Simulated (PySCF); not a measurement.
Gas-phase reaction: 3 In(CH₃)₂NH₂ + 2 C₄H₆ (butadiene) + InCH₃ = 4 In(CH₃)₃ + 3 HNC

Energies from PySCF, thermal terms from the rigid-rotor harmonic-oscillator model, ideal gas at 1 bar. † marks an energy on the PBE0/def2-TZVP geometry and frequencies; other levels use their own. All species are closed-shell singlets. In: scalar-relativistic def2 core potential, no spin-orbit coupling. Methyl groups turn as free rotors in In(CH₃)₂NH₂, In(CH₃)₃. In(CH₃)₂NH₂, InCH₃: computed as isolated molecules; such fragments, hydroxides, amides, oligomers or adducts are transient or little studied in the gas. The harmonic model lacks anharmonicity and excited electronic states, which grow with temperature; levels with a mode under 35 cm⁻¹ are left out. Internal rotation in C₄H₆ (butadiene) is treated as a harmonic vibration of one conformer, which makes the entropy rough. Soft modes under 120 cm⁻¹ make the harmonic entropy rough for In(CH₃)₂NH₂, In(CH₃)₃.

```csv
level,"ΔE electronic, kJ","ΔH°(298 K), kJ","ΔS°(298 K), J/K","ΔG°(2500 K), kJ"
M06-2X/def2-TZVP†,359,313,153,-57
PBE/def2-SVP,425,384,134,69
PBE/def2-TZVP†,416,369,153,-1
r2SCAN/def2-TZVP†,403,357,153,-13
ωB97X-V/def2-TZVP†,340,294,153,-76
```
ΔH° is lowest at ωB97X-V/def2-TZVP† and highest at PBE/def2-SVP. No reference value is set beside these.
